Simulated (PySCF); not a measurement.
Gas-phase reaction: 4 HOI → 2 I2 + O2 + 2 H2O

Method: PySCF energies (xtb for GFN2) plus ideal-gas RRHO corrections (1 bar). † marks an energy on the PBE0/def2-TZVP geometry and frequencies; other levels use their own. MP2 and CCSD(T) freeze the core. Open shells (unrestricted): O2 (multiplicity 3); the rest are closed-shell singlets. GFN2 has no spin-polarisation term. I: scalar-relativistic def2 core potential, no spin-orbit coupling. MP2 isn't extrapolated to the basis-set limit. CCSD(T) isn't extrapolated to the basis-set limit.

```
level                ΔH°(298 K), kJ
-------------------  --------------
CCSD(T)/def2-TZVPP†      (withheld)
GFN2-xTB                 (withheld)
HF/def2-TZVP†                  -261
MP2/def2-SVP†                  -212
PBE0/def2-SVP†           (withheld)
r2SCAN/def2-TZVP†              -147
LDA/def2-TZVP†           (withheld)
ωB97X-V/def2-TZVP†             -134
```

**Question.** Complete the blanks.

**Answer.** 
- CCSD(T)/def2-TZVPP†, ΔH°(298 K), kJ: -120
- GFN2-xTB, ΔH°(298 K), kJ: 126
- PBE0/def2-SVP†, ΔH°(298 K), kJ: -217
- LDA/def2-TZVP†, ΔH°(298 K), kJ: -82
